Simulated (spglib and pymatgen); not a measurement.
Simulated powder pattern, Cu Kα, λ = 1.54184 Å (kinematic, ideal powder, no thermal factors, no anomalous dispersion; the 14 strongest lines at most, above 1 %, up to 2θ = 90°):

```tsv
2θ (°)	I/Imax (%)
33.11	67
33.59	18
34.25	100
34.99	17
36.16	28
37.93	68
38.35	22
38.70	26
41.75	24
42.54	49
57.29	19
58.85	15
63.81	21
73.91	18
```

Pick the candidate that matches the pattern.
(A) Tb(CoGe)2, I4/mmm (No. 139), a = b = 3.9287 Å, c = 10.0751 Å, α = β = γ = 90.00°
(B) Tb2Ge2Ru, C2/m (No. 12), a = 10.7876 Å, b = 4.2843 Å, c = 10.1995 Å, α = γ = 90.00°, β = 118.51°
(C) Tb3Ge3Ru2, Cmcm (No. 63), a = 4.2501 Å, b = 10.8710 Å, c = 13.9617 Å, α = β = γ = 90.00°
(D) Tb(NiGe)2, I4/mmm (No. 139), a = b = 4.0463 Å, c = 9.7019 Å, α = β = γ = 90.00°

C, Tb3Ge3Ru2, Cmcm (No. 63), a = 4.2501 Å, b = 10.8710 Å, c = 13.9617 Å, α = β = γ = 90.00°

Other candidates: Tb(NiGe)2, DFT-relaxed, Materials Project mp-3329; Tb(CoGe)2, DFT-relaxed, Materials Project mp-3709; Tb2Ge2Ru, DFT-relaxed, Materials Project mp-19788.

Coordinates from mp-1188258 of the Materials Project (computed, not measured). (spglib and pymatgen; tolerance 0.01 Å.)
